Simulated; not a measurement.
Potential energy curve for HCl, singlet.

Methods: CASSCF(8,5)/cc-pVDZ; RCCSD = CCSD on RHF/cc-pVDZ, frozen core run with an electronic-structure code.

The active space was taken from AVAS on the full valence shells. The lowest solution found at each distance is kept, so the active orbitals can change their character along the curve. Natural occupation numbers of the active orbitals and the T1 diagnostic of RCCSD:

| R / Å | occupations | T1 |
|---|---|---|
| 0.94 | 2.00 2.00 2.00 1.99 0.01 | 0.004 |
| 1.01 | 2.00 2.00 2.00 1.99 0.01 | 0.004 |
| 1.09 | 2.00 2.00 2.00 1.99 0.02 | 0.004 |
| 1.15 | 2.00 2.00 2.00 1.98 0.02 | 0.004 |
| 1.21 | 2.00 2.00 2.00 1.98 0.02 | 0.004 |
| 1.25 | 2.00 2.00 2.00 1.98 0.02 | 0.004 |
| 1.28 | 2.00 2.00 2.00 1.98 0.02 | 0.005 |
| 1.32 | 2.00 2.00 2.00 1.97 0.03 | 0.005 |
| 1.35 | 2.00 2.00 2.00 1.97 0.03 | 0.005 |
| 1.39 | 2.00 2.00 2.00 1.97 0.03 | 0.005 |
| 1.50 | 2.00 2.00 2.00 1.95 0.05 | 0.006 |
| 1.56 | 2.00 2.00 2.00 1.95 0.06 | 0.007 |
| 1.72 | 2.00 2.00 2.00 1.91 0.09 | 0.010 |
| 1.92 | 2.00 2.00 2.00 1.85 0.15 | 0.015 |
| 2.14 | 2.00 2.00 2.00 1.74 0.26 | 0.022 |
| 2.32 | 2.00 2.00 2.00 1.64 0.36 | — |
| 2.60 | 2.00 2.00 2.00 1.47 0.53 | — |
| 2.81 | 2.00 2.00 2.00 1.36 0.64 | — |
| 3.10 | 2.00 2.00 2.00 1.23 0.77 | — |
| 3.47 | 2.00 2.00 2.00 1.13 0.87 | — |
| 3.86 | 2.00 2.00 2.00 1.07 0.93 | — |
| 4.48 | 2.00 2.00 2.00 1.02 0.98 | — |
| 5.04 | 2.00 2.00 2.00 1.01 0.99 | — |

Dashes: no converged value, or the column stops at the first point that the program doubted or that broke a chosen test of continuity, which isn't proof of a fault.

The T1 diagnostic of CCSD on the restricted reference of RCCSD exceeds 0.045 at 2.81 to 5.04 Å.
